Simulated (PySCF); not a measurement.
Gas-phase reaction: Sb₂ + 6 FO → 2 SbF₃ + 2 O₃

Energies from PySCF, thermal terms from the rigid-rotor harmonic-oscillator model, ideal gas at 1 bar. † marks an energy on the PBE0/def2-TZVP geometry and frequencies. MP2 freezes the core. Open shells (unrestricted): FO (multiplicity 2); the rest are closed-shell singlets. Spin-orbit splitting is ignored; it lowers the true energy and changes the entropy of FO. Sb: scalar-relativistic def2 core potential, no spin-orbit coupling. MP2 isn't extrapolated to the basis-set limit. Strong static correlation: O₃.

r2SCAN/def2-TZVP† gives ΔH°(298 K) = -2199 kJ.

Q: What do MP2/def2-TZVPP†, ωB97X-V/def2-TZVP†, BLYP/def2-TZVP† give?

A: MP2/def2-TZVPP†: -2478 kJ; ωB97X-V/def2-TZVP†: -2183 kJ; BLYP/def2-TZVP†: -2156 kJ. For scale, ΔH°(298 K) is -2199 kJ at this level, -2192 kJ at ωB97M-V/def2-TZVP†, and runs from -2746 to -1516 kJ over the 17 levels computed.
